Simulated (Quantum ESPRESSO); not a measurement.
Field gradients of SrCaI4 from a PBE PAW density (pw.x of a modified build of Quantum ESPRESSO, JTH datasets) with the all-electron reconstruction of Petrilli and co-workers, 20 Ha, k-mesh 3×3×5 through Γ:

```yaml
crystal:
  lattice:
    - [5.39829, -5.40019, 0.00000]
    - [5.39829, 5.40019, 0.00000]
    - [0.00000, 0.00000, 4.78773]
  atoms:
    - { symbol: Sr, position: [0.00000, 0.00000, 0.00000] }
    - { symbol: Ca, position: [0.50000, 0.50000, 0.50000] }
    - { symbol: I, position: [0.20730, 0.20730, 0.50000] }
    - { symbol: I, position: [0.79270, 0.79270, 0.50000] }
    - { symbol: I, position: [0.69224, 0.30776, 0.00000] }
    - { symbol: I, position: [0.30776, 0.69224, 0.00000] }
```
The cell comes from the Materials Project (a computed structure). It is SrCaI4 in Cmmm; whether this form has been observed was not checked. Stability against distortions was not tested.

Vzz is the sum of three terms, each taken along its main axis: the smooth valence density, the ions (nucleus and frozen core) with the augmentation charges of all other spheres, and the all-electron minus smooth density in the atom's own sphere. The split hangs on the datasets.  Cores are frozen. Sr, Ca, I had no test against all-electron runs. Spin–orbit coupling is left out, a limit on I. Where η passes 0.9 the sign of Vzz means little.

```csv
site,smooth valence density,ions and other spheres,own sphere,Vzz (a.u.)
Sr (atom 1),0.021,-0.021,(withheld),(withheld)
Ca (atom 2),-0.048,0.049,(withheld),(withheld)
"I2 (atoms 5, 6)",0.101,-0.122,(withheld),(withheld)
```

**Question.** What belongs in the gaps?

**Answer.** 
- Sr (atom 1), own sphere: 0.116
- Sr (atom 1), Vzz (a.u.): 0.117
- Ca (atom 2), own sphere: -0.060
- Ca (atom 2), Vzz (a.u.): -0.059
- I2 (atoms 5, 6), own sphere: -2.031
- I2 (atoms 5, 6), Vzz (a.u.): -2.051
